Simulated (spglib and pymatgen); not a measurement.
## LaCrSb3: one structure

Given:

```
LaCrSb3
1.0
   13.38310     0.00000     0.00000
    0.00000     6.21887     0.00000
    0.00000     0.00000     6.32444
La Cr Sb
4 4 12
Cartesian
  9.22738   3.13493   1.58111
  4.15572   3.08394   4.74333
  9.22738   6.19337   4.74333
  4.15572   0.02550   1.58111
  1.21023   4.66415   3.16222
 12.17287   1.55472   3.16222
 12.17287   1.55472   0.00000
  1.21023   4.66415   0.00000
 12.53635   3.77025   1.58111
  0.84675   2.44862   4.74333
 12.53635   5.55805   4.74333
  0.84675   0.66082   1.58111
 10.48017   6.21756   1.58111
  2.90293   0.00131   4.74333
 10.48017   3.11074   4.74333
  2.90293   3.10813   1.58111
  6.67214   4.66415   3.16222
  6.71096   1.55472   3.16222
  6.71096   1.55472   0.00000
  6.67214   4.66415   0.00000
```

Problem. What is the symmetry of this crystal? Give space group, standard cell and sites.

Solution. Orthorhombic, point group mmm, Pearson symbol oP20; the primitive cell holds 20 atoms. Sites, in one of the equivalent choices of origin:

Space group Pbcm (No. 57); a = 13.3831 Å, b = 6.2189 Å, c = 6.3244 Å, α = β = γ = 90.00°

```csv
atom,site,symmetry,x,y,z
La,4d,..m,0.3105,0.0041,0.2500
Cr,4c,2..,0.0904,0.7500,0.0000
Sb,4d,..m,0.0633,0.1063,0.2500
Sb,4d,..m,0.2169,0.0002,0.7500
Sb,4c,2..,0.5014,0.2500,0.0000
```

Coordinates from mp-19861 of the Materials Project (computed, not measured). Worked out with spglib and pymatgen to 0.01 Å.
